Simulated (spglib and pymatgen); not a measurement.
## K₂Te₂As: one structure

An unreduced description of a crystal follows.

```
CELL_PARAMETERS angstrom
     10.17498    -4.37717     5.48550
     -0.50364    -9.73119   -19.53297
     -1.15066     5.42399    -6.23970
ATOMIC_POSITIONS crystal
  As 0.84502 0.18179 0.51340
  As 0.58472 0.14369 0.29120
  As 0.23272 0.64369 0.43920
  As 0.08472 0.41769 0.01720
  As 0.47242 0.87959 0.94300
  As 0.34502 0.37959 0.31560
  As 0.73272 0.91769 0.16520
  As 0.97242 0.68179 0.14080
  K  0.15752 0.84159 0.16610
  K  0.76262 0.24629 0.86650
  K  0.08232 0.97239 0.46010
  K  0.57862 0.07389 0.85490
  K  0.65992 0.34159 0.16850
  K  0.26262 0.31509 0.79770
  K  0.07862 0.48749 0.44130
  K  0.65752 0.71979 0.28790
  K  0.15992 0.21979 0.29030
  K  0.73512 0.47239 0.61290
  K  0.58232 0.58899 0.84350
  K  0.73882 0.98749 0.60150
  K  0.23512 0.08899 0.99630
  K  0.23882 0.57389 0.01510
  K  0.55482 0.81509 0.58990
  K  0.05482 0.74629 0.65870
  Te 0.89752 0.61259 0.38700
  Te 0.84062 0.85179 0.09780
  Te 0.41992 0.44879 0.57320
  Te 0.39752 0.94879 0.54700
  Te 0.84062 0.85179 0.58020
  Te 0.34062 0.70959 0.72240
  Te 0.89752 0.61259 0.88320
  Te 0.41992 0.44879 0.06940
  Te 0.97682 0.35179 0.73400
  Te 0.91992 0.11259 0.40560
  Te 0.47682 0.20959 0.35860
  Te 0.47682 0.20959 0.87620
  Te 0.91992 0.11259 0.90940
  Te 0.97682 0.35179 0.21640
  Te 0.34062 0.70959 0.24000
  Te 0.39752 0.94879 0.05080
```

Q: Find the space group, the conventional cell and the occupied Wyckoff positions.

A: Orthorhombic, point group mmm, Pearson symbol oP40; the primitive cell holds 40 atoms. Sites, in one of the equivalent choices of origin:

Space group Pnma (No. 62); a = 20.1695 Å, b = 8.3473 Å, c = 9.1161 Å, α = β = γ = 90.00°

```csv
atom,site,symmetry,x,y,z
K,4c,.m.,0.0432,0.2500,0.0801
K,4c,.m.,0.1891,0.2500,0.4988
K,4c,.m.,0.2156,0.2500,0.8961
K,4c,.m.,0.0583,0.7500,0.4236
Te,8d,1,0.0819,0.0019,0.7388
Te,8d,1,0.1789,0.5088,0.1819
As,4c,.m.,0.3489,0.2500,0.3137
As,4c,.m.,0.1130,0.7500,0.0740
```

Coordinates from mp-29380 of the Materials Project (computed, not measured). (spglib and pymatgen; tolerance 0.01 Å.)
